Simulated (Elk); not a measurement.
Input and output of a self-consistent single point for CoGa (P1, 2 atoms in the cell) (Elk).

Computed with PBE, all-electron FP-LAPW, Elk's shipped species files, default APW+lo basis (Elk).

The change in words: atoms moved at random. Reference geometry:
```xyz
2
Lattice="2.8800 0.0000 0.0000 0.0000 2.8800 0.0000 0.0000 0.0000 2.8800" Properties=species:S:1:pos:R:3 pbc="T T T"
Ga     1.4400     1.4400     1.4400
Co     0.0000     0.0000     0.0000
```

Reference input (self-consistent single point, DFT, PBE, all-electron FP-LAPW, Elk's shipped species files, default APW+lo basis): xctype = 20; swidth = 0.00367493 Ha; ngridk = 8 8 8; maxscl = 100. This run's input differs from it in these lines:

```diff
@@ -24,6 +24,6 @@
   1
-  0.5000000000  0.5000000000  0.5000000000    0.0 0.0 0.0
+  0.5185900000  0.4921790000  0.5070930000    0.0 0.0 0.0
   'Co.in'
   1
-  0.0000000000  0.0000000000  0.0000000000    0.0 0.0 0.0
+  -0.0185900000  0.0078210000  -0.0070930000    0.0 0.0 0.0
```

The program printed (abridged):

```
│ Self-consistent loop started │
│ Loop number : 1 │
 total energy                :     -3346.64453793
│ Loop number : 2 │
 total energy                :     -3346.15789541
RMS change in Kohn-Sham potential (target) :   0.4406558439     (  0.1000000000E-05)
Absolute change in total energy (target)   :   0.4866425173     (  0.1000000000E-03)
│ Loop number : 3 │
 total energy                :     -3346.08016584
RMS change in Kohn-Sham potential (target) :   0.4180338875     (  0.1000000000E-05)
Absolute change in total energy (target)   :   0.1993902021     (  0.1000000000E-03)
│ Loop number : 4 │
   [... lines left out ...]
Absolute change in total energy (target)   :   0.6097412438E-03 (  0.1000000000E-03)
│ Loop number : 14 │
 total energy                :     -3337.73744822
RMS change in Kohn-Sham potential (target) :   0.1310079692E-05 (  0.1000000000E-05)
Absolute change in total energy (target)   :   0.2331491542E-03 (  0.1000000000E-03)
│ Loop number : 15 │
 total energy                :     -3337.73742193
RMS change in Kohn-Sham potential (target) :   0.1654400941E-06 (  0.1000000000E-05)
Absolute change in total energy (target)   :   0.8458169987E-04 (  0.1000000000E-03)
Convergence targets achieved

│ Loop number : 16 │

Energies :
 Fermi                       :     0.350181279455
 total energy                :     -3337.73741826

Density of states at Fermi energy :    35.27003196
 (states/Hartree/unit cell)

Estimated indirect band gap :   0.3756352527E-02
 from k-point    325 to k-point    232
Estimated direct band gap   :   0.2507512321E-01
 at k-point    277

Charges :
 core                        :    30.00000000
 valence                     :    28.00000000
 interstitial                :    2.620531517
 muffin-tins (core leakage)
  species :    1 (Ga)
   atom    1                 :    29.44165532     (  0.1891557743E-02)
  species :    2 (Co)
   atom    1                 :    25.93781317     (  0.1205716176E-02)
 total in muffin-tins        :    55.37946848
 total calculated charge     :    57.99093881
 total charge                :    58.00000000
 error                       :   0.9061188429E-02

│ Self-consistent loop stopped │
```

The run converged in 16 iterations. The count includes the last loop, which Elk runs after its targets are met. 

The starting cell has typed, rounded lattice constants, without a prior relaxation at this level. For this run, on top of that: atoms moved at random. Spin polarisation is off. Values depend on the basis (sphere radii, cutoffs, local orbitals), which need not be converged. The log's line on a gap gives a spacing of levels on this mesh, which the program prints for metals too.

Cost on one core of a shared machine: roughly 60 s.
